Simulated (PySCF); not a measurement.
Gas-phase reaction: 2 GaH3.NH3 + 2 N2 ⇌ 2 GaH3 + 3 N2H2

Computed with PySCF and rigid-rotor harmonic-oscillator thermochemistry at 1 bar. † marks an energy on the PBE0/def2-TZVP geometry and frequencies; other levels use their own. 6-31G* has spherical d functions here. All species are closed-shell singlets. B3LYP is the form with VWN-RPA correlation. Ga: all electrons, no relativistic terms. Adducts (GaH3.NH3) have no counterpoise correction, and HF, PBE, BLYP, B3LYP and PBE0 lack dispersion. GaH3.NH3, GaH3: computed as isolated molecules; such fragments, hydroxides, amides, oligomers or adducts are transient or little studied in the gas. The harmonic model lacks anharmonicity and excited electronic states, which grow with temperature; levels with a mode under 35 cm⁻¹ are left out. Soft modes under 120 cm⁻¹ make the harmonic entropy rough for GaH3.NH3.

```
level               ΔE electronic, kJ  ΔH°(298 K), kJ  ΔS°(298 K), J/K  ΔG°(1600 K), kJ
------------------  -----------------  --------------  ---------------  ---------------
B3LYP/6-31G*                      825             810              140              626
PBE0/def2-SVP†                    841             828              141              645
PBE0/def2-TZVP                    835             822              141              639
LDA/def2-TZVP†                    830             817              141              634
ωB97X-V/def2-TZVP†                858             845              141              662
```
ΔH° is lowest at B3LYP/6-31G* and highest at ωB97X-V/def2-TZVP†. No reference value is set beside these.
